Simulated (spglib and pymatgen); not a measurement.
This cell was written in a non-standard basis with a shifted origin.

```cif
data_Co4Ge4Lu4
_chemical_formula_sum 'Co4 Ge4 Lu4'
_space_group_name_H-M_alt 'P 1'
_space_group_IT_number 1
_cell_length_a 7.92419
_cell_length_b 4.18099
_cell_length_c 8.30576
_cell_angle_alpha 120.224
_cell_angle_beta 74.598
_cell_angle_gamma 121.845
loop_
_space_group_symop_operation_xyz
  'x, y, z'
loop_
_atom_site_label
_atom_site_type_symbol
_atom_site_fract_x
_atom_site_fract_y
_atom_site_fract_z
_atom_site_occupancy
Co1 Co 0.93797 0.73672 0.29065 1
Co2 Co 0.43797 0.90350 0.95743 1
Co3 Co 0.06251 0.86126 0.79065 1
Co4 Co 0.56251 0.02804 0.45743 1
Ge1 Ge 0.05372 0.52450 0.96268 1
Ge2 Ge 0.44676 0.24026 0.78540 1
Ge3 Ge 0.94676 0.41754 0.46268 1
Ge4 Ge 0.55372 0.34722 0.28540 1
Lu1 Lu 0.24024 0.32530 0.57696 1
Lu2 Lu 0.76024 0.84530 0.07696 1
Lu3 Lu 0.26024 0.43946 0.17112 1
Lu4 Lu 0.74024 0.91946 0.67112 1
```

### Question
What is the symmetry of this crystal? Give space group, standard cell and sites.

### Answer
Orthorhombic, point group mmm, Pearson symbol oP12; the primitive cell holds 12 atoms. Sites, in one of the equivalent choices of origin:

Space group Pnma (No. 62); a = 6.7314 Å, b = 4.1810 Å, c = 7.1767 Å, α = 90.00°, β = 90.00°, γ = 90.00°

| atom | site | symmetry | x | y | z |
|---|---|---|---|---|---|
| Lu | 4c | .m. | 0.0100 | 0.2500 | 0.7971 |
| Co | 4c | .m. | 0.3123 | 0.2500 | 0.0834 |
| Ge | 4c | .m. | 0.1965 | 0.2500 | 0.4114 |

Coordinates from mp-1103331 of the Materials Project (computed, not measured). Worked out with spglib and pymatgen to 0.01 Å.
